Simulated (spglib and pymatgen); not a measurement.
## KScBP$_{2}$HO$_{9}$: one structure

Space group P-1 (No. 2); a = 5.340 Å, b = 8.399 Å, c = 8.473 Å, α = 88.22°, β = 79.94°, γ = 86.66°

```tsv
atom	site	symmetry	x	y	z
K	2i	1	0.7197	0.3231	0.1204
Sc	2i	1	0.2764	0.1966	0.8045
B	2i	1	0.1124	0.2712	0.4415
H	2i	1	0.4191	0.1319	0.4839
P	2i	1	0.2130	0.0604	0.1935
P	2i	1	0.1937	0.5760	0.3008
O	2i	1	0.4399	0.6366	0.2041
O	2i	1	0.2816	0.1966	0.5468
O	2i	1	0.4665	0.0034	0.2475
O	2i	1	0.0282	0.4067	0.7934
O	2i	1	0.0384	0.1540	0.3348
O	2i	1	0.0592	0.9234	0.1555
O	2i	1	0.1251	0.6649	0.4637
O	2i	1	0.2680	0.1795	0.0498
O	2i	1	0.2576	0.3964	0.3404
```

Compute the powder pattern for Cu Kα radiation (λ = 1.54184 Å).

Simulated powder pattern, Cu Kα, λ = 1.54184 Å (kinematic, ideal powder, no thermal factors, no anomalous dispersion; the 30 strongest lines at most, above 1 %, up to 2θ = 90°):

| 2θ (°) | I/Imax (%) | hkl |
|---|---|---|
| 10.61 | 18 | (001) |
| 14.82 | 63 | (011) |
| 16.89 | 20 | (100) |
| 18.34 | 37 | (101) |
| 19.46 | 31 | (110) |
| 21.31 | 100 | (002) |
| 24.86 | 35 | (102) |
| 26.49 | 79 | (120) |
| 27.28 | 79 | (121) |
| 27.61 | 45 | (1 -1 2) |
| 27.94 | 90 | (1 -2 0) |
| 29.57 | 18 | (-1 0 2) |
| 29.88 | 53 | (1 2 -1) |
| 30.56 | 40 | (0 -2 2) |
| 30.87 | 56 | (-1 2 1) |
| 31.32 | 18 | (1 1 -2) |
| 31.64 | 21 | (-1 1 2) |
| 32.20 | 31 | (003) |
| 33.75 | 35 | (013) |
| 33.80 | 30 | (1 -2 2) |
| 33.98 | 21 | (201) |
| 34.16 | 33 | (200) |
| 38.47 | 16 | (023) |
| 39.41 | 19 | (2 -1 2) |
| 42.77 | 19 | (2 2 -1) |
| 43.84 | 16 | (213) |
| 44.34 | 14 | (041) |
| 45.02 | 15 | (0 -1 4) |
| 54.96 | 17 | (321) |
| 63.19 | 14 | (2 -3 4) |

Structure: Materials Project mp-23808, relaxed with DFT. (spglib and pymatgen; tolerance 0.01 Å.)
